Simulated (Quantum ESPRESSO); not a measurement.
# Habitual settings against a tight run: ScIn3 (P1, 4 atoms in the cell)

Self-consistent single point.

```
ScIn3
1.0
    4.49569     0.00000     0.00000
    0.00000     4.49569     0.00000
    0.00000     0.00000     4.49569
Sc In
1 3
Direct
  0.01052   0.99522   0.00188
  0.01088   0.50044   0.52367
  0.47180   0.99001   0.50078
  0.50681   0.51433   0.97367
```

Level of theory: LDA (PZ), GBRV 1.5 ultrasoft (LDA) pseudopotentials (plane waves; Quantum ESPRESSO).

Base settings: ecutwfc = 50 Ry; ecutrho = 400 Ry; occupations = smearing; smearing = cold; degauss = 0.0036749 Ry; potentials = {Sc: sc_lda_v1.uspp.F.UPF, In: in_lda_v1.4.uspp.F.UPF}; K_POINTS = automatic 5 5 5 0 0 0; conv_thr = 1e-10 Ry; mixing_beta = 0.3.

Tight run (finer mesh or higher cutoff; not a proven limit): ecutwfc: 50 Ry → 70 Ry; ecutrho: 400 Ry → 560 Ry; conv_thr: 1e-10 Ry → 7.3e-11 Ry; K_POINTS: automatic 5 5 5 0 0 0 → automatic 7 7 7 0 0 0. It gave Fermi level (on the code's own zero) 11.51 eV; pressure -4.33 GPa; largest force (vector length) 0.737 eV/Å.

Quick runs, as changes from the base:
- A: the base itself
- B: ecutwfc: 50 Ry → 30 Ry; ecutrho: 400 Ry → 240 Ry; degauss: 0.0036749 Ry → 0.019992 Ry; K_POINTS: automatic 5 5 5 0 0 0 → automatic 6 6 6 0 0 0
- C: ecutwfc: 50 Ry → 25 Ry; ecutrho: 400 Ry → 200 Ry; K_POINTS: automatic 5 5 5 0 0 0 → automatic 2 2 2 0 0 0
- D: ecutwfc: 50 Ry → 25 Ry; ecutrho: 400 Ry → 200 Ry; smearing: cold → mp; degauss: 0.0036749 Ry → 0.0147 Ry; K_POINTS: automatic 5 5 5 0 0 0 → automatic 4 4 4 0 0 0
- E: ecutwfc: 50 Ry → 40 Ry; ecutrho: 400 Ry → 320 Ry; conv_thr: 1e-10 Ry → 7.3e-06 Ry; K_POINTS: automatic 5 5 5 0 0 0 → automatic 6 6 6 0 0 0

Energies are extrapolated to zero smearing width, which holds to low order in the width alone (under cold and Methfessel-Paxton smearing the free energy itself is taken).

Dashes: time of C, under 30 s; pressure of E, not trusted under this conv_thr with d or f elements.

The count of work is k-points × plane waves × bands × iterations; it is no time. Core times come from one kind of shared machine and are given to one figure; runs under 30 s give none.

The starting cell comes from a database of computed structures (which also holds hypothetical and non-ambient phases and stackings), without a prior relaxation at this level. Its atoms were displaced at random from the sites of space group no. 221. In the base run, with a pressure of about -4 GPa the cell is away from its equilibrium volume at this level.

| run | energy less tight (meV/atom) | pressure less tight (GPa) | largest miss in a force vector (eV/Å) | count of work / tight | core time / tight (rough) |
|---|---|---|---|---|---|
| A | 44.7 | 0.44 | 0.087 | 0.23 | 0.2 |
| B | 161.9 | -6.65 | 0.031 | 0.16 | 0.1 |
| C | 1385.8 | -59.79 | 0.131 | 0.011 | – |
| D | 1284.1 | -61.38 | 0.026 | 0.040 | 0.05 |
| E | 73.0 | – | 0.035 | 0.17 | 0.2 |

Among the runs at the tight run's level, the energy misses run from 44.7 to 1385.8 meV/atom.

Left out of this page: 1 run of the series outside the window shown, repeating another row's setting, or not comparable.
